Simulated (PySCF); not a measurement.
Gas-phase reaction: 3 HBO2 = (HBO2)3

Computed with PySCF and rigid-rotor harmonic-oscillator thermochemistry at 1 bar. 'Table' is the NASA 1993 thermochemical table (part measured, part estimated). S°(298 K) at PBE0/def2-TZVP differs from the NASA 1993 table for (HBO2)3 (+10 J/mol/K); whether the harmonic model or the table's entry is off was not settled. † marks an energy on the PBE0/def2-TZVP geometry and frequencies; other levels use their own. MP2 freezes the core. All species are closed-shell singlets. MP2 isn't extrapolated to the basis-set limit; its ΔH°(298 K) is -588.9 kJ in def2-SVP and -590.8 kJ in def2-TZVPP. The harmonic model lacks anharmonicity and excited electronic states, which grow with temperature; levels with a mode under 35 cm⁻¹ are left out. Internal rotation in (HBO2)3 is treated as a harmonic vibration of one conformer, which makes the entropy rough. The table's entry may be an old estimate for HBO2, (HBO2)3 (not checked at source).

| level | ΔH°(298 K), kJ | minus table | ΔG°(2000 K), kJ |
|---|---|---|---|
| table | -589.9 | - | 82.5 |
| HF/def2-TZVP† | -630.4 | -40.5 | 80.6 |
| MP2/def2-TZVPP† | -590.8 | -0.9 | 120.2 |
| PBE/def2-SVP | -604.7 | -14.8 | 106.0 |
| PBE0/def2-SVP† | -657.1 | -67.2 | 53.9 |
| PBE0/def2-TZVP | -616.9 | -27.0 | 94.1 |
| r2SCAN/def2-TZVP† | -616.8 | -26.9 | 94.1 |
| LDA/def2-TZVP† | -691.4 | -101.5 | 19.5 |
| ωB97M-V/def2-TZVP† | -613.4 | -23.5 | 97.6 |
| ωB97X-V/def2-TZVP† | -624.6 | -34.7 | 86.4 |
